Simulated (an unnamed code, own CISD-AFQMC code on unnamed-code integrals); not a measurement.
H2B2O, SMILES `B1BO1` (charge 0, multiplicity 1).

Cartesian coordinates (Å):
```xyz
5

B     -0.7508    -0.1796     0.4009
B      0.7664    -0.1933     0.0093
O     -0.0389     0.9319    -0.0152
H     -1.8857    -0.2623     0.7131
H      1.9090    -0.2967    -0.2662
```
Charge 0, spin multiplicity 1.

Frozen-core correlation energies in cc-pVDZ at a geometry from B3LYP-D3(BJ)/def2-TZVP, on an HF energy of -125.39990 Ha (<S^2> = 0.00). Wave-function levels are from the unnamed code, the walk from an own CISD-AFQMC code on the unnamed code integrals (time step 0.005/Ha, trial state from CCSD amplitudes, largest double 0.07).

```tsv
level	correlation energy (mHa)
MP2	-339.0
CCSD	-361.2
CCSD(T)	-372.6
CCSDT(Q)	-374.4
```

What correlation energy does phaseless AFQMC give, and where does it lie among these levels?

-373.8 ± 0.4 mHa (one standard error). AFQMC minus each level: MP2 -34.8 mHa, CCSD -12.6 mHa, CCSD(T) -1.2 mHa, CCSDT(Q) +0.6 mHa.
